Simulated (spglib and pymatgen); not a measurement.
Simulated powder pattern, Co Kα, λ = 1.79026 Å (kinematic, ideal powder, no thermal factors, no anomalous dispersion; the 14 strongest lines at most, above 1 %, up to 2θ = 90°):

```csv
2θ (°),I/Imax (%)
28.94,15
29.75,13
37.47,26
39.13,32
39.15,64
39.27,80
39.37,27
45.60,60
45.71,100
59.96,14
61.61,18
61.79,15
78.45,13
84.40,18
```

Q: Which structure gives this pattern?
(A) Ce(ZnAu2)2, I4/mmm (No. 139), a = b = 7.0106 Å, c = 5.3454 Å, α = β = γ = 90.00°
(B) NdZnGe, P6₃/mmc (No. 194), a = b = 4.2578 Å, c = 16.6177 Å, α = β = 90.00°, γ = 120.00°
(C) Nd2ZnSb4, P-4m2 (No. 115), a = b = 4.3772 Å, c = 10.1374 Å, α = β = γ = 90.00°
(D) Nd4Zn3Au5, Pm (No. 6), a = 7.1651 Å, b = 4.6196 Å, c = 7.9787 Å, α = γ = 90.00°, β = 90.34°

A: D, Nd4Zn3Au5, Pm (No. 6), a = 7.1651 Å, b = 4.6196 Å, c = 7.9787 Å, α = γ = 90.00°, β = 90.34°

Other candidates: Nd2ZnSb4, DFT-relaxed, Materials Project mp-1220245; NdZnGe, DFT-relaxed, Materials Project mp-1209836; Ce(ZnAu2)2, DFT-relaxed, Materials Project mp-1077954.

Structure: Materials Project mp-1220202, relaxed with DFT. Analysis: spglib and pymatgen, 0.01 Å.
